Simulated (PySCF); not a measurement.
Gas-phase reaction: 2 SiH4 + 4 SiCl3 ⇌ 6 SiHCl2 + H2

Energies from PySCF (xtb for GFN2), thermal terms from the rigid-rotor harmonic-oscillator model, ideal gas at 1 bar. † marks an energy on the PBE0/def2-TZVP geometry and frequencies; other levels use their own. MP2 and CCSD(T) freeze the core. Open shells (unrestricted): SiCl3 (multiplicity 2), SiHCl2 (multiplicity 2); the rest are closed-shell singlets. GFN2 has no spin-polarisation term. SiHCl2: computed as isolated molecules; such fragments, hydroxides, amides, oligomers or adducts are transient or little studied in the gas. MP2 isn't extrapolated to the basis-set limit; its ΔH°(298 K) is 349.4 kJ in def2-SVP and 343.6 kJ in def2-TZVPP. CCSD(T) isn't extrapolated to the basis-set limit; its ΔH°(298 K) is 346.1 kJ in def2-SVP and 338.5 kJ in def2-TZVPP. The harmonic model lacks anharmonicity and excited electronic states, which grow with temperature; levels with a mode under 35 cm⁻¹ are left out.

```
level                ΔE electronic, kJ  ΔH°(298 K), kJ  ΔS°(298 K), J/K  ΔG°(1000 K), kJ
-------------------  -----------------  --------------  ---------------  ---------------
BLYP/def2-TZVP†                    313             299              221               76
CCSD(T)/def2-TZVPP†                352             338              221              115
GFN2-xTB                           325             310              217               90
M06-2X/def2-TZVP†                  329             316              221               93
MP2/def2-TZVPP†                    357             344              221              120
PBE/def2-TZVP†                     322             309              221               86
```
ΔH° is lowest at BLYP/def2-TZVP† and highest at MP2/def2-TZVPP†. No reference value is set beside these.
